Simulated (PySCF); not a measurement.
Gas-phase reaction: In(CH₃)₂NH₂ + C₃H₈ = In(CH₃)₃.NH₃ + C₂H₄

Computed with PySCF and rigid-rotor harmonic-oscillator thermochemistry at 1 bar. † marks an energy on the PBE0/def2-TZVP geometry and frequencies. MP2 and CCSD(T) freeze the core. All species are closed-shell singlets. In: scalar-relativistic def2 core potential, no spin-orbit coupling. Adducts (In(CH₃)₃.NH₃) have no counterpoise correction, and HF, PBE, BLYP, B3LYP and PBE0 lack dispersion. Methyl groups turn as free rotors in In(CH₃)₂NH₂. In(CH₃)₂NH₂, In(CH₃)₃.NH₃: computed as isolated molecules; such fragments, hydroxides, amides, oligomers or adducts are transient or little studied in the gas. MP2 isn't extrapolated to the basis-set limit; its ΔH°(298 K) is 78.3 kJ in def2-SVP and 76.5 kJ in def2-TZVPP. CCSD(T) isn't extrapolated to the basis-set limit. The harmonic model lacks anharmonicity and excited electronic states, which grow with temperature; levels with a mode under 35 cm⁻¹ are left out. Internal rotation in C₃H₈ is treated as a harmonic vibration of one conformer, which makes the entropy rough. Soft modes under 120 cm⁻¹ make the harmonic entropy rough for In(CH₃)₂NH₂, In(CH₃)₃.NH₃.

ΔH° and ΔS° at 298 K: BLYP/def2-TZVP† 70 kJ, 30 J/K; CCSD(T)/def2-SVP† 68 kJ, 30 J/K; MP2/def2-SVP† 78 kJ, 30 J/K.

Q: With the heat capacities included, give log10 K (1 bar) at 600, 800, 1000, 1600, 2000 K from BLYP/def2-TZVP†, CCSD(T)/def2-SVP†, MP2/def2-SVP†.

A: 
| T (K) | BLYP/def2-TZVP† | CCSD(T)/def2-SVP† | MP2/def2-SVP† |
|---|---|---|---|
| 600 | -4.3 | -4.1 | -5.0 |
| 800 | -2.6 | -2.4 | -3.1 |
| 1000 | -1.5 | -1.4 | -1.9 |
| 1600 | 0.1 | 0.2 | -0.1 |
| 2000 | 0.7 | 0.8 | 0.5 |
